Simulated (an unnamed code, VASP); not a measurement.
# TiZnSn (TiZnSn in the AlB2 type) in two plane-wave programs

One calculation is typed for both programs; each brings its own data sets. How far apart do they land? The cell is generated by rule, not measured, and may not be a known phase. The cell is taken from a series of runs on this material, whose earlier steps may have relaxed, scaled, displaced or heated it; both programs get it as it stands.

Method: plane waves, with VASP 6.6.1 beside it; LDA, in the unnamed code.

The structure was built from a prototype and need not be the compound's stable phase.

### 1. The structure

It takes space group P-6m2 (No. 187, hexagonal). Conventional cell: a = 4.451 Å, b = 4.451 Å, c = 2.959 Å, α = 90.00°, β = 90.00°, γ = 120.00°. Nearest to Ti lie 2 Ti at 2.96 Å and 6 Sn at 2.97 Å and 6 Zn at 2.97 Å. Nearest to Sn lie 3 Zn at 2.57 Å and 2 Sn at 2.96 Å and 6 Ti at 2.97 Å. Zn has 3 Sn at 2.57 Å and 2 Zn at 2.96 Å and 6 Ti at 2.97 Å nearest. Farther neighbours are not listed.

### 2. The unnamed code: relaxation of cell and atoms, LDA, pair 1

The unnamed code runs on its PAW soft_1 files.

The relaxed volume is the usual yardstick between codes: in a stiff, nearly cubic crystal its relative difference is about their pressure difference at one cell divided by the bulk modulus.

Contents of input.yaml:

```yaml
crystal:
  lattice:
    - [4.451411303, 0.0, 0.0]
    - [-2.2257056515, 3.8550352711, 0.0]
    - [0.0, 0.0, 2.959347969]
  atoms:
    - { symbol: Ti, position: [0.0, 0.0, 0.0] }
    - { symbol: Sn, position: [0.3333333333, 0.6666666667, 0.5] }
    - { symbol: Zn, position: [0.6666666667, 0.3333333333, 0.5] }
kpoints:
  mp_grid: { grid: [9, 9, 10] }
hamiltonian:
  xc: lda
  pseudopotentials: { kind: paw, paw: { folder: soft_1 }, xc_functional: pbe }
scf:
  occupations: { method: gaussian, width: 0.1 }
output:
  forces: true
  stress: true
  eigenvalues: true
relax:
  adjacent_minimum: "off"
  f_tol: 0.005
  max_steps: 80
  cell: { stress_tol: 0.05 }
```

On the command line:

```
$ dft run input.yaml --threads 4 --pin off --max-ram 12288MiB --backend cpu --events-out ev --progress --plain --runs-dir out
```

Numbers of over 12 decimals in the logs are rounded to 6 here.

The log of the run:

```text
Engine: dft, aarch64-unknown-linux-gnu
Pseudopotentials: kind: paw
Pseudopotential: Ti, paw, valence charge 12, recommended cutoff 420 eV (normal), soft_1/Ti.paw
Pseudopotential: Sn, paw, valence charge 14, recommended cutoff 420 eV (normal), soft_1/Sn.paw
Pseudopotential: Zn, paw, valence charge 12, recommended cutoff 420 eV (normal), soft_1/Zn.paw
Functional definition: SPW92
  exchange = slater_x
  correlation = pw_c
Crystal: 3 atoms, lattice volume = 50.783 Å³
Basis set: ecut = 420 eV, 987 PW (Γ)
Bands: 23, of which v1, the nominal top of the filled ones, is band 19 counted from 1 (18 counted from 0)
Symmetry: 12 space group operations
Space group: P-6m2 (ITA 187), of the structure as read, at distance tolerance 3.7e-5 Å
k-points: 72 of 810 (time reversal used)
Non-local potential: Ti, projectors of the file, l = 0: 3, l = 1: 2, l = 2: 3, l = 3: 1
Non-local potential: Sn, projectors of the file, l = 0: 2, l = 1: 2, l = 2: 2, l = 3: 1
Non-local potential: Zn, projectors of the file, l = 0: 2, l = 1: 2, l = 2: 3, l = 3: 1
PAW form: soft (Blöchl's): semilocal exchange-correlation on the pseudo side does not see the compensation charge
PAW frozen core: Ti, regenerated for the run's functional, and the local potential with it (the file was generated under x = pbe(κ = 0.804, μ = 0.219515), c = pbe(β = 0.066725))
PAW frozen core: Sn, regenerated for the run's functional, and the local potential with it (the file was generated under x = pbe(κ = 0.804, μ = 0.219515), c = pbe(β = 0.066725))
PAW frozen core: Zn, regenerated for the run's functional, and the local potential with it (the file was generated under x = pbe(κ = 0.804, μ = 0.219515), c = pbe(β = 0.066725))
PAW one-centre angular grid: Ti, 590 points (default); XC on 64 Gauss nodes
PAW one-centre angular grid: Sn, 590 points (default); XC on 64 Gauss nodes
PAW one-centre angular grid: Zn, 590 points (default); XC on 64 Gauss nodes
Initial density: superposition of atomic densities (chi_scale 0.1, normalization cell, long waves kept (reshape's long-wave potential 0.00 eV rms))
Initial wavefunctions: pseudopotential atomic-orbital guess
Functional: x = slater, c = lda
SCF iter   1: F=—  HF=-11577.760436 eV  |F-HF|=—  |Δ(HF+E_count)|=         —  Δρ=7.90e-2  dr2=6.24e0  ethr=3.10e-3  ⟨swp⟩=5.6  Hψ=7448  notcnv=0
preconditioner: auto → none  [metal: Δε(μ)=0.013 eV  Ē_g=10.917 eV  σ=0.100 eV  W_gap=0.07  n_scr=8 (ndim 8)  ℏωp=28.5 eV  f_vac=0.000  D(μ)=2.88/eV (n_scr^D=26)  sad-step TF]
SCF iter   2: F=—  HF=-11577.050196 eV  |F-HF|=—  |Δ(HF+E_count)|=   7.10e-1  Δρ=4.93e-2  dr2=3.01e0  ethr=3.10e-3  ⟨swp⟩=2.0  Hψ=3168  notcnv=0  defer=2
SCF iter   3: F=—  HF=-11576.587953 eV  |F-HF|=—  |Δ(HF+E_count)|=   4.62e-1  Δρ=2.85e-2  dr2=2.57e-1  ethr=3.10e-3  ⟨swp⟩=2.6  Hψ=3321  notcnv=0  defer=2
SCF iter   4: F=—  HF=-11576.487752 eV  |F-HF|=—  |Δ(HF+E_count)|=   1.00e-1  Δρ=5.95e-3  dr2=8.25e-3  ethr=6.77e-4  ⟨swp⟩=2.0  Hψ=2935  notcnv=0
SCF iter   5: F=—  HF=-11576.487320 eV  |F-HF|=—  |Δ(HF+E_count)|=   4.32e-4  Δρ=1.57e-3  dr2=3.97e-4  ethr=2.17e-5  ⟨swp⟩=2.2  Hψ=2666  notcnv=0
SCF iter   6: F=—  HF=-11576.488068 eV  |F-HF|=—  |Δ(HF+E_count)|=   7.48e-4  Δρ=8.51e-4  dr2=2.48e-4  ethr=1.04e-6  ⟨swp⟩=2.0  Hψ=2742  notcnv=0
SCF iter   7: F=—  HF=-11576.488021 eV  |F-HF|=—  |Δ(HF+E_count)|=   4.69e-5  Δρ=1.27e-4  dr2=7.71e-6  ethr=6.53e-7  ⟨swp⟩=2.0  Hψ=2324  notcnv=0
SCF iter   8: F=—  HF=-11576.488021 eV  |F-HF|=—  |Δ(HF+E_count)|=   7.24e-7  Δρ=1.30e-5  dr2=7.00e-8  ethr=2.63e-10  ⟨swp⟩=5.3  Hψ=9156  notcnv=0
SCF iter   9: F=-11576.488021 eV  HF=-11576.488021 eV  |F-HF|=3.21e-9  |Δ(HF+E_count)|=   2.24e-8  Δρ=3.16e-6  dr2=4.22e-9  ethr=1.84e-10  ⟨swp⟩=2.8  Hψ=6264  notcnv=0
SCF 1 converged in 9 iterations: F = -11576.488021 eV  dr2 = 4.22e-9
  greatest PAW one-centre occupation: 0.998 electrons in one spin orbital (limit 2), on the Ti atom at site 0 (counted from 0), in its partial waves of l = 0
relax step   1: F+E_penalty+E_count = -11576.48802064 eV  Δ(F+E_penalty+E_count) = +0.000e0 eV  max|allowed force component| = 5.860e-17 eV/Å  Δτ_max = 0.0000 Å  P = -0.012 GPa  Ω = 50.783 Å³  (9 SCF iters, dr2 threshold 1.00e-7 eV, accepted)
[...]
relax step   3: F+E_penalty+E_count = -11576.48807941 eV  Δ(F+E_penalty+E_count) = -8.147e-6 eV  max|allowed force component| = 8.018e-17 eV/Å  Δτ_max = 0.0000 Å  P = +0.117 GPa  Ω = 50.727 Å³  energy of the carried Pulay correction = +1.115e-5 eV  (6 SCF iters, dr2 threshold 2.34e-8 eV, rejected (line search))
[...]
relax step   4: F+E_penalty+E_count = -11576.48809213 eV  Δ(F+E_penalty+E_count) = -2.087e-5 eV  max|allowed force component| = 5.860e-17 eV/Å  Δτ_max = 0.0000 Å  P = -0.000 GPa  Ω = 50.779 Å³  energy of the carried Pulay correction = +1.738e-6 eV  (7 SCF iters, accepted)
[...]
relax step   5: F+E_penalty+E_count = -11576.48809039 eV  Δ(F+E_penalty+E_count) = +1.737e-6 eV  max|allowed force component| = 5.551e-17 eV/Å  Δτ_max = 0.0000 Å  P = +0.000 GPa  Ω = 50.779 Å³  stress off target by 1.02e-4 GPa  SCF on the basis re-selected at this cell (its energy is not comparable with the rows above)  (8 SCF iters)
basis re-selected at this cell: Δ(F+E_penalty+E_count) = +1.737e-6 eV, ΔP = +0.000 GPa vs the last step (what re-selecting the basis moved, of the pressure what is left beyond the Pulay correction that the steps carried, after the strain that the cell walked since its last selection, with what the two solves' SCF thresholds leave and, on support functions, any second-order correction that the steps lacked; it is no m [...]
SCF converged after 8 iterations
Free energy (F): -11576.488090 eV
Harris-Foulkes:  -11576.488090 eV  (|F-HF|=3.64e-12)
Internal energy: -11576.473339 eV  (E = F + TS)
E sigma→0 (E₀):  -11576.480715 eV
Entropy (-TS):   -0.014751 eV (-4.917 meV/atom)
Fermi energy:    14.182304 eV
--- Per-component energies (eV) ---
  E_band       = -110.465378
  E_kinetic    = 603.812739
  E_local      = -3373.814694  (includes V_loc(G=0)·N_el)
  E_nonlocal   = 1034.517469
  E_hartree    = 1413.694276
  E_xc         = -320.751825
  E_vxc        = -281.586468  (∫ρ·V_xc dr)
  E_paw        = -7043.521397  (= ΣΔE_a)
  E_vpaw       = -920.782904  (= ΣTr[D̂ρ^β])
  E_aug_tail   = -0.000073  (compensation charges beyond the density's cutoff)
  E_ewald      = -3892.717820
  E_core_change = 2.307985  (= ΣΔE_core)
  E_smearing   = -0.014751  (= −TS)
  E_closure    = 0.000000  (closes the sum)
  Σ components = -11576.488090   (vs F -11576.488090, Δ=0.00e0)
--- Forces (eV/Å), atoms counted from 1 ---
  atom   1  Ti     0.00000000     0.00000000     0.00000000
  atom   2  Sn     0.00000000    -0.00000000     0.00000000
  atom   3  Zn    -0.00000000     0.00000000     0.00000000
  max |Σ_I F_I| component: 9.25e-18 eV/Å
--- Stress (GPa, compression-positive) ---
        0.000102      -0.000000       0.000000
        0.000000       0.000102       0.000000
        0.000000       0.000000       0.000031
  P = ⅓ Tr σ = 0.0001 GPa (0.001 kbar)
--- Band table (eV; the first three rows and the last of 72) ---
  k-point 0: bands = [... 15 lower, 11.0828, 11.0828, 12.7923, 13.3838, 15.6655, 15.6655, 15.7433, 15.7433]
  k-point 1: bands = [... 15 lower, 11.2621, 11.2621, 12.9352, 13.4959, 14.8687, 14.8687, 16.6430, 16.6430]
  k-point 2: bands = [... 15 lower, 11.7772, 11.7772, 13.0051, 13.7616, 14.1644, 14.1644, 16.1171, 17.3560]
  k-point 71: bands = [... 15 lower, 9.5207, 10.1590, 11.5989, 12.2421, 14.7791, 15.4889, 15.5717, 15.6556]
--- Relaxed structure (4 steps of the walk, 3 accepted, 1 SCFs on fresh bases) ---
  F+E_penalty+E_count = -11576.48809039 eV   max|allowed force component| = 5.551e-17 eV/Å   (the final SCF, on the basis selected at the relaxed cell)
  cell:  # Å, volume = 50.7794 Å³
    - [4.446883, 0, 0.0]
    - [-2.223441, 3.851113, 0.0]
    - [0.0, 0.0, 2.965141]
  atoms:
    - { symbol: Ti, position: [0, 0, 0.0] }
    - { symbol: Sn, position: [0.333333, 0.666667, 0.5] }
    - { symbol: Zn, position: [0.666667, 0.333333, 0.5] }
```

It took 15 s on 4 threads of Arm Neoverse V1, shared host; peak memory 0.46 GiB.

### 3. VASP: relaxation of cell and atoms, LDA, pair 1

The same cell, functional (in two slightly different forms), mesh and smearing now go to VASP, with its own data sets.

Lines of VASP's logs that name or quote its potential files are left out.

Contents of INCAR:

```
SYSTEM = TiZnSn
PREC = Accurate
ENCUT = 500
EDIFF = 1E-07
NELM = 120
ISMEAR = 0
SIGMA = 0.1
LREAL = .FALSE.
ALGO = Normal
GGA = PW92
NBANDS = 25
LASPH = .TRUE.
LORBIT = 11
LWAVE = .FALSE.
LCHARG = .FALSE.
ISIF = 3
IBRION = 2
NSW = 80
EDIFFG = -0.005
GGA_COMPAT = .FALSE.
NELMIN = 4
KPAR = 2
```

Contents of POSCAR:

```
TiZnSn
1.0
    4.4514110000      0.0000000000      0.0000000000
   -2.2257060000      3.8550350000      0.0000000000
    0.0000000000      0.0000000000      2.9593480000
Ti Sn Zn
1 1 1
Direct
    0.0000000000      0.0000000000      0.0000000000
    0.3333334947      0.6666668396      0.5000000000
    0.6666668597      0.3333334198      0.5000000000
```

Contents of KPOINTS:

```
Automatic mesh
0
Gamma
9 9 10
0 0 0
```

The projector-augmented-wave data sets are Ti_sv, Sn_d and Zn (LDA family, release 64).

On the command line:

```
$ mpirun -np 2 vasp_std
```

The log of the run:

```text
[banner, memory and clock lines left out]
running    2 mpi-ranks, on    1 nodes
 distrk:  each k-point on    1 cores,    2 groups
 distr:  one band on    1 cores,    1 groups

 POSCAR found type information on POSCAR TiSnZn
 POSCAR found :  3 types and       3 ions
|                                                                             |
|               ----> ADVICE to this user running VASP <----                  |
|                                                                             |
|     You enforced a specific xc type in the INCAR file but a different       |
|     [... a line on the potential file left out ...]
|     I HOPE YOU KNOW WHAT YOU ARE DOING!                                     |
|                                                                             |

 LDA part: xc-table for (Slater(with rela. corr.)+PW92), standard interpolation
 POSCAR, INCAR and KPOINTS ok, starting setup
 FFT: planning ... GRIDC
 FFT: planning ... GRID_SOFT
 FFT: planning ... GRID
 WAVECAR not read
 entering main loop
       N       E                     dE             d eps       ncg     rms          rms(c)
DAV:   1     0.312068549399E+03    0.31207E+03   -0.19061E+04  3632   0.233E+03
DAV:   2     0.130608976530E+02   -0.29901E+03   -0.29505E+03  3632   0.491E+02
DAV:   3    -0.156844828902E+02   -0.28745E+02   -0.28492E+02  4588   0.153E+02
DAV:   4    -0.168285144988E+02   -0.11440E+01   -0.11392E+01  5230   0.269E+01
DAV:   5    -0.168554820843E+02   -0.26968E-01   -0.26935E-01  4817   0.348E+00    0.101E+01
DAV:   6    -0.157535934629E+02    0.11019E+01   -0.17079E+01  4385   0.302E+01    0.499E+00
DAV:   7    -0.152957672987E+02    0.45783E+00   -0.48897E+00  4383   0.137E+01    0.335E+00
DAV:   8    -0.152286142817E+02    0.67153E-01   -0.39040E-01  4111   0.643E+00    0.979E-01
DAV:   9    -0.152196536440E+02    0.89606E-02   -0.38616E-02  4960   0.206E+00    0.307E-01
DAV:  10    -0.152188575133E+02    0.79613E-03   -0.10804E-02  4725   0.987E-01    0.878E-02
DAV:  11    -0.152187868005E+02    0.70713E-04   -0.91788E-04  4311   0.286E-01    0.360E-02
DAV:  12    -0.152187829591E+02    0.38414E-05   -0.76879E-05  5146   0.774E-02    0.929E-03
DAV:  13    -0.152187832011E+02   -0.24194E-06   -0.86477E-06  5410   0.291E-02    0.454E-03
DAV:  14    -0.152187831073E+02    0.93740E-07   -0.10399E-06  4265   0.693E-03    0.758E-04
DAV:  15    -0.152187830957E+02    0.11583E-07   -0.45620E-08  2224   0.187E-03
   1 F= -.15218783E+02 E0= -.15211314E+02  d E =-.152188E+02
[...]
2 F= -.15218896E+02 E0= -.15211394E+02  d E =-.113082E-03
[...]
3 F= -.15218959E+02 E0= -.15211470E+02  d E =-.176187E-03
[...]
4 F= -.15218988E+02 E0= -.15211472E+02  d E =-.287264E-04
 trial-energy change:   -0.000029  1 .order   -0.000029   -0.000035   -0.000022
 step:   2.5646(harm=  2.5646)  dis= 0.00000  next Energy=   -15.219008 (dE=-0.484E-04)
 bond charge predicted
       N       E                     dE             d eps       ncg     rms          rms(c)
DAV:   1    -0.152195929323E+02   -0.60488E-03   -0.16414E-02  3935   0.130E+00    0.153E-01
DAV:   2    -0.152191776096E+02    0.41532E-03   -0.94782E-04  3748   0.287E-01    0.787E-02
DAV:   3    -0.152190298544E+02    0.14776E-03   -0.40859E-04  4511   0.146E-01    0.334E-02
DAV:   4    -0.152190098200E+02    0.20034E-04   -0.13862E-04  4375   0.811E-02    0.116E-02
DAV:   5    -0.152190076868E+02    0.21332E-05   -0.97469E-06  4096   0.274E-02    0.441E-03
DAV:   6    -0.152190075469E+02    0.13990E-06   -0.76119E-07  3995   0.910E-03    0.182E-03
DAV:   7    -0.152190075301E+02    0.16843E-07   -0.86794E-08  2055   0.339E-03
   5 F= -.15219008E+02 E0= -.15211444E+02  d E =-.482470E-04
 curvature:  -1.35 expect dE=-0.314E-06 dE for cont linesearch -0.810E-07
 trial: gam= 0.00000 g(F)=  0.160E-41 g(S)=  0.232E-06 ort =-0.154E-05 (trialstep = 0.125E+01)
 search vector abs. value=  0.233E-06
 reached required accuracy - stopping structural energy minimisation
```

OUTCAR, selected parts (step 3):

```text
ion  position               nearest neighbor table
   1  0.000  0.000  0.000-   2 2.97   2 2.97   3 2.97   3 2.97   3 2.97   3 2.97   2 2.97   2 2.97
                             3 2.97   3 2.97   2 2.97   2 2.97
   2  0.333  0.667  0.500-   3 2.57   3 2.57   3 2.57   1 2.97   1 2.97   1 2.97   1 2.97   1 2.97
                             1 2.97
   3  0.667  0.333  0.500-   2 2.57   2 2.57   2 2.57   1 2.97   1 2.97   1 2.97   1 2.97   1 2.97
                             1 2.97

  LATTYP: Found a hexagonal cell.
 ALAT       =     4.4514110000
 C/A-ratio  =     0.6648112250

 Subroutine GETGRP returns: Found 12 space group operations
 (whereof 12 operations were pure point group operations)

The static configuration has the point symmetry D_3h.

 Found     72 irreducible k-points:

   k-points           NKPTS =     72   k-points in BZ     NKDIM =     72   number of bands    NBANDS=     25

   dimension x,y,z NGX =    32 NGY =   32 NGZ =   24
   dimension x,y,z NGXF=    64 NGYF=   64 NGZF=   48

   ENCUT  =  500.0 eV  36.75 Ry    6.06 a.u.   8.12  8.12  5.40*2*pi/ulx,y,z

   NELECT =      38.0000    total number of electrons

 k-points in reciprocal lattice and weights: Automatic mesh
   0.00000000  0.00000000  0.00000000       0.001
   0.11111111  0.00000000  0.00000000       0.007
   0.22222222 -0.00000000  0.00000000       0.007
   0.33333333  0.00000000  0.00000000       0.007
   0.44444444 -0.00000000  0.00000000       0.007
   0.11111111  0.11111111  0.00000000       0.007
   0.22222222  0.11111111  0.00000000       0.015
   0.33333333  0.11111111  0.00000000       0.015
   0.44444444  0.11111111  0.00000000       0.007
[...]
0.33333333  0.22222222  0.50000000       0.015
   0.33333333  0.33333333  0.50000000       0.002

 average (electrostatic) potential at core
       1 -72.3540       2 -98.2198       3 -32.5514

 E-fermi :   8.7320

 k-point     1 :       0.0000    0.0000    0.0000
  band No.  band energies     occupation
    ...
     15       0.9303      2.00000
     16       5.6386      2.00000
     17       5.6386      2.00000
     18       7.3593      2.00000
     19       7.9446      2.00000
     20      10.2134      0.00000
     21      10.2134      0.00000
     22      10.2837      0.00000
     23      10.2837      0.00000
     24      12.3399      0.00000
    ...

 k-point     2 :       0.1111    0.0000    0.0000
  band No.  band energies     occupation
    ...
     15       0.9301      2.00000
     16       4.8547      2.00000
     17       5.6063      2.00000
     18       7.4774      2.00000
     19       8.5735      1.97502
     20       9.7018      0.00000
     21       9.9021      0.00000
     22      10.2141      0.00000
     23      10.2835      0.00000
     24      12.8097      0.00000
    ...

 k-point     3 :       0.2222   -0.0000    0.0000
  band No.  band energies     occupation
    ...
     14       0.9257      2.00000
     15       0.9295      2.00000
     16       3.5998      2.00000
     17       5.5212      2.00000
     18       7.2289      2.00000
     19       8.9493      0.00212
     20       9.4042      0.00000
     21      10.0219      0.00000
     22      10.0678      0.00000
     23      10.2830      0.00000
    ...

  Total        0.0026554      0.0026554      0.0005920     -0.0000000     -0.0000000     -0.0000000
  in kB        0.0835394      0.0835394      0.0186255     -0.0000000     -0.0000000     -0.0000000
  external PRESSURE =       0.0619014 kB  Pullay stress =       0.0000000 kB

  energy-cutoff  :      500.00
  volume of cell :       50.93
      direct lattice vectors                 reciprocal lattice vectors
     4.450787174  0.000000000  0.000000000     0.224679357  0.129718717  0.000000000
    -2.225394087  3.854494751 -0.000000000    -0.000000000  0.259437375 -0.000000000
    -0.000000000  0.000000000  2.968531186    -0.000000000  0.000000000  0.336866934

 POSITION                                       TOTAL-FORCE (eV/Angst)
 -----------------------------------------------------------------------------------
     -0.00000      0.00000      2.96853        -0.000000     -0.000000     -0.000000
      0.00000      2.56966      1.48427         0.000000      0.000000      0.000000
      2.22539      1.28483      1.48427        -0.000000      0.000000     -0.000000
 -----------------------------------------------------------------------------------
    total drift:                               -0.000205     -0.000283     -0.000000

  FREE ENERGIE OF THE ION-ELECTRON SYSTEM (eV)
  ---------------------------------------------------
  free  energy   TOTEN  =       -15.2190075301 eV

  energy  without entropy=      -15.2038798917  energy(sigma->0) =      -15.21144371

 reached required accuracy - stopping structural energy minimisation

 total charge
# of ion       s       p       d       tot
------------------------------------------
    1        2.158   6.076   2.013  10.247
    2        1.128   1.421  10.052  12.600
    3        0.623   0.568   9.726  10.917
--------------------------------------------------
tot          3.908   8.065  21.792  33.765

[... 3 further parts left out ...]
```

CONTCAR:

```
TiZnSn
   1.00000000000000
     4.4507871739294185    0.0000000000823179    0.0000000000000000
    -2.2253940868233495    3.8544947507378682   -0.0000000000000000
    -0.0000000000000000    0.0000000000000000    2.9685311863362078
  Ti              Sn              Zn
     1     1     1
Direct
     0.0000000000000000    0.0000000000000000    1.0000000000000000
     0.3333334946999997    0.6666668395999977    0.5000000000000000
     0.6666668597000012    0.3333334197999989    0.5000000000000000
```

The run keeps the 12 symmetry operations of its start, so it cannot find a distortion of lower symmetry.

### 4. Comparison

Known differences besides the potentials themselves: the cutoff is 420 eV in the unnamed code and 500 eV in VASP; VASP's log shows a relativistic correction to its local exchange, the unnamed code's none; the unnamed code adds a Pulay correction to the stress that steers its cell, VASP none. Total energies have different zeros and are not compared.

Both answers:

```
                                         quantity  unnamed  VASP  difference
                                      volume (Å³)   50.78  50.93     -0.29 %
edge a after relaxation, in the typed setting (Å)   4.447  4.451     -0.09 %
edge c after relaxation, in the typed setting (Å)   2.965  2.969     -0.11 %
```

(Part 1 of 2 ends here.)

[Lines on the potential files, build, host, timing and source positions are cut from VASP's logs without a mark.]

[Logs are printed without paths, hosts, clocks, repeated set-up lines and the standing remarks that a program may print on its own settings, such as how far it seeks lower states.]

[Hosts, paths, dates, database ids (printed as entryN), source tags and the programs' standing remarks are cut or masked in the printed files.]

[VASP runs that did not converge can be left out without a line of their own.]
